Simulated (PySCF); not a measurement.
Delta-SCF ions had no search for a lower state. Excitations are Tamm–Dancoff values on a coarser integration grid. The basis has no diffuse functions, so Rydberg states are missing or too high.

Cartesian coordinates (Å):
```xyz
11

N     -0.9205     0.8353     0.1849
C     -0.7758    -0.5853    -0.2257
N      0.5447    -0.9426    -0.6800
C      1.5639    -0.3979    -0.1478
O      1.6099     0.5579     0.7910
H     -0.9291     1.4320    -0.6373
H     -1.8021     0.9756     0.6674
H     -1.4857    -0.8474    -1.0183
H     -1.0281    -1.1947     0.6521
H      2.5589    -0.7138    -0.4600
H      0.6640     0.8809     0.8736
```
Charge 0, spin multiplicity 1.

### Question
Predict the S1 oscillator strength, total energy, vertical ionisation energy (Delta-SCF), dipole moment, HOMO–LUMO gap, T1 excitation (TDA), LUMO and HOMO from r2SCAN-D4/def2-TZVP (PySCF).

### Answer

```
Quantity                                       Value
--------------------------------------  ------------
S1 oscillator strength                         0.006
total energy                            -264.5008 Ha
vertical ionisation energy (Delta-SCF)       9.32 eV
dipole moment                                 3.12 D
HOMO–LUMO gap                                5.89 eV
T1 excitation (TDA)                          4.86 eV
LUMO                                        -0.28 eV
HOMO                                        -6.16 eV
```
